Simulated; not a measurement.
PBE against PBE0 for AlH3(NMe3). Each level is taken at its own relaxed geometries (where no basis is named, def2-TZVP; DFT functionals carry a dispersion term only where D3 is named).

The structure compared is the lowest at PBE0 among those that both levels reach and that pass the checks made (modes over 15 cm⁻¹, clear bonding, no singlet with degenerate open orbitals and, where defined, T1 under 0.022 for singlets or 0.03 for open shells and <S²> within 0.1 of the pure value). Its geometry at PBE:

```xyz
17

Al     0.8904     1.2668     1.1714
H      2.4296     0.8832     0.8693
H      0.3385     2.6504     0.5482
H      0.2791     0.8012     2.5916
C      0.3591     0.1664    -1.4805
N     -0.0643    -0.0914    -0.0848
C     -1.5293     0.0857     0.0423
C      0.3175    -1.4652     0.3162
H     -0.1293    -0.5406    -2.1733
H      1.4486     0.0566    -1.5519
H      0.0893     1.1942    -1.7541
H     -1.8230    -0.0866     1.0854
H     -2.0661    -0.6207    -0.6141
H     -1.7923     1.1149    -0.2328
H     -0.1749    -2.2115    -0.3308
H      1.4067    -1.5730     0.2380
H      0.0206    -1.6307     1.3595
```
Charge 0, spin multiplicity 1.

```tsv
quantity	PBE	r2SCAN	B3LYP (VWN5)	PBE0
mean Al–H bond of the singlet (Å)	1.615	1.605	1.600	___
mean C–H bond of the singlet (Å)	1.099	1.092	1.091	___
mean N–Al bond of the singlet (Å)	2.082	2.051	2.082	___
mean N–C bond of the singlet (Å)	1.481	1.477	1.480	___
highest mode of the singlet (cm⁻¹)	3078	3145	3139	___
harmonic zero-point energy of the singlet (kcal/mol)	87.43	89.93	90.02	___
```

Task: Estimate the withheld PBE0 values from the levels shown.

Result: 
- mean Al–H bond of the singlet (Å), PBE0: 1.606
- mean C–H bond of the singlet (Å), PBE0: 1.092
- mean N–Al bond of the singlet (Å), PBE0: 2.058
- mean N–C bond of the singlet (Å), PBE0: 1.468
- highest mode of the singlet (cm⁻¹), PBE0: 3162
- harmonic zero-point energy of the singlet (kcal/mol), PBE0: 90.25

PBE − PBE0: mean Al–H bond of the singlet (Å) +0.009; mean C–H bond of the singlet (Å) +0.007; mean N–Al bond of the singlet (Å) +0.024; mean N–C bond of the singlet (Å) +0.013; highest mode of the singlet (cm⁻¹) -84; harmonic zero-point energy of the singlet (kcal/mol) -2.82.

Singlets are unrestricted at PBE, r2SCAN, B3LYP (VWN5), PBE0. Only some starts were tried; other isomers or loose complexes may lie lower. Multiplicity 3 is left out (loose pieces at PBE0). Multiplicity 5 is left out (unconverged or unlike at the two levels, or too high above the lowest end found). Modes are matched by rank, not by symmetry. 

PBE0 is itself an approximate functional, so these are differences between two approximations. Differences are taken before rounding.
Bonds are judged by distance (1.2 times the sum of covalent radii, 1.32 for bridging hydrogen, 1.5 where pieces are held stiffly; atoms across a flat four-ring of two O, N, S or halogen bridges, and doubly bridged s-block atoms, are not joined).
